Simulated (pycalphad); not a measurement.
CALPHAD calculation (pycalphad, COST 507 light-alloy database (1999)), 1 atm. These are 1990s assessments: newer ones move some temperatures and phases. Kinetics are ignored, which matters at the lower temperatures.

**Question.** How does the equilibrium phase assembly of Ti-7.1Al (at.%) change on cooling from 2327 °C to 227 °C?

**Answer.** 
```
T (°C)     phases above     phases below
------  ---------------  ---------------
1692.7           LIQUID  BCC_A2 + LIQUID
1689.5  BCC_A2 + LIQUID           BCC_A2
978.8            BCC_A2  BCC_A2 + HCP_A3
957.5   BCC_A2 + HCP_A3           HCP_A3
```
Changes were sought between steps of 100 K, so a narrower field can be missed.

BCC_A2 is bcc; HCP_A3 is hcp.
